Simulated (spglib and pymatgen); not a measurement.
The cell below is in an arbitrary setting: basis, origin, orientation and order of atoms are not standard.

```
CELL_PARAMETERS angstrom
     -4.41271    -1.64071     2.01232
     -0.05242    -2.14719     4.64761
     -2.04448     4.64170    -0.69870
ATOMIC_POSITIONS crystal
  Mg 0.13766 0.34478 0.34667
  Mg 0.63766 0.34478 0.84667
  Mg 0.38766 0.84478 0.59667
  Tm 0.88766 0.84478 0.09667
```

### Question
Determine the space group and list the independent atoms.

### Answer
Cubic, point group m-3m, Pearson symbol cF16; the primitive cell holds 4 atoms. Sites, in one of the equivalent choices of origin:

Space group Fm-3m (No. 225); a = 7.241 Å, b = 7.241 Å, c = 7.241 Å, α = 90.00°, β = 90.00°, γ = 90.00°

```json
[
 {"atom": "Tm", "site": "4a", "symmetry": "m-3m", "x": "0.0000", "y": "0.0000", "z": "0.0000"},
 {"atom": "Mg", "site": "8c", "symmetry": "-43m", "x": "0.2500", "y": "0.2500", "z": "0.2500"},
 {"atom": "Mg", "site": "4b", "symmetry": "m-3m", "x": "0.5000", "y": "0.5000", "z": "0.5000"}
]
```

Structure: Materials Project mp-1187610, relaxed with DFT. Analysis: spglib and pymatgen, 0.01 Å.
